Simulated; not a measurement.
In doubt: masses and optical values from hybrid runs of this build are listed as unsure (in some of the runs), which bears on the screening that GW takes from such a start.

System: SnH2C (chair-type functionalised monolayer).

The cell holds 4 atoms: 1 C, 1 Sn and 2 H. Its edges and angles: a = 3.605 Å, b = 3.605 Å, c = 30.200 Å, α = 90.0°, β = 90.0°, γ = 120.0°. Vacuum lies along c.

```xyz
4
Lattice="3.6052 0.0000 0.0000 -1.8026 3.1222 0.0000 0.0000 0.0000 30.2000" Properties=species:S:1:pos:R:3
C     0.0000    2.0815   15.7487
Sn    1.8026    1.0407   15.0826
H     0.0000    2.0815   16.8503
H     1.8026    1.0407   13.3497
```

The structure was relaxed with PBE. The runs that relaxed it are not among those shown.

Gaps computed with an electronic-structure code without a self-energy: HSE06 3.04 eV, r2SCAN 2.48 eV and PBE0 3.73 eV.

**Question.** What gap should G0W0 on HSE06 give (6×6×1 mesh, 306 empty bands, screening to 54 eV, PAW set soft_1 files)?

About 4.06 eV: on its mesh the run moves the gap from 3.04 eV by +1.02 eV. Among the scalar-relativistic levels given, PBE0 is nearest (−0.33 eV). Bands and cutoff are finite, so the gap is not at the basis limit. The miss can reach some tenths of an eV and take either sign; the mesh is an error of its own. The mesh in the plane is coarse for a sheet; gap and any exciton binding can still move on denser ones. The many-body steps are scalar-relativistic: spin-orbit coupling is not in them.

Measured cost of this study's runs, whether or not they are used above (SnH2C, 4 atoms), all on 4 threads of Arm Neoverse V1, shared host:

| run | level | k-mesh | cutoff | empty bands | screening cutoff | frequencies | wall time |
| --- | --- | --- | --- | --- | --- | --- | --- |
| SCF and bands | HSE06 | 6×6×1 | 420 eV | – | – | – | 73 s |
| SCF and bands | r2SCAN | 9×9×1 | 500 eV | – | – | – | 8.9 s |
| G0W0 | HSE06 | 6×6×1 | 420 eV | 306 | 54 eV | contour deformation | 5.8 min |
| SCF and bands | PBE0 | 6×6×1 | 420 eV | – | – | – | 75 s |

[Paths, hosts, dates, memory and timing lines, banners, echoed tables and standing remarks are left out of the program output.]

[Logs are printed without paths, hosts, clocks, repeated set-up lines and the standing remarks that a program may print on its own settings, such as how far it seeks lower states.]

[Runs of the session that timed out or met a known fault of the program may be left out.]

[Cells called generated may have been cut or substituted from an entry of the Crystallography Open Database or the Materials Project.]

[Hosts, paths, dates, database ids (printed as entryN), source tags and the programs' standing remarks are cut or masked in the printed files.]
